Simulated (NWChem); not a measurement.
Molecule: C2H8Si2; SMILES [SiH2]1[SiH2]CC1

```xyz
12

C      0.7436    -0.2468     1.2345
C     -0.7436     0.2468     1.2345
Si    -1.1694    -0.0711    -0.6192
Si     1.1694     0.0711    -0.6192
H      0.7799    -1.3279     1.4198
H      1.3721     0.2336     1.9927
H     -0.7799     1.3279     1.4198
H     -1.3721    -0.2336     1.9927
H     -2.0780     0.8983    -1.2966
H     -1.7027    -1.4446    -0.8539
H      1.7027     1.4446    -0.8539
H      2.0780    -0.8983    -1.2966
```
Atoms are numbered in this order, from 1.

Computed with NWChem. Medium grid unless said otherwise, to which SCAN and Minnesota functionals are sensitive. Geometry: optimised at B3LYP/6-31G* (spherical d). Total energies of different functionals are on different scales.

| level | energy (Ha) | highest occupied level (eV) | orbital gap (eV) | dipole (D) |
|---|---|---|---|---|
| PBE/def2-TZVP | -659.6123 | … | … | 0.78 |
| B3LYP/def2-TZVP | -660.0794 | -7.24 | 7.09 | 0.63 |
| LDA (Slater exchange, VWN5)/def2-TZVP | -656.9430 | -6.46 | 5.48 | 0.76 |
| Hartree-Fock/def2-TZVP | -658.2782 | -9.92 | 12.85 | 0.48 |
| r2SCAN/def2-TZVP | -659.9256 | -6.60 | 6.19 | 0.75 |
| TPSSh/def2-TZVP | -660.0857 | -6.91 | 6.68 | 0.68 |

Task: Fill in the missing entries.

Result: 
- PBE/def2-TZVP, highest occupied level (eV): -6.37
- PBE/def2-TZVP, orbital gap (eV): 5.60
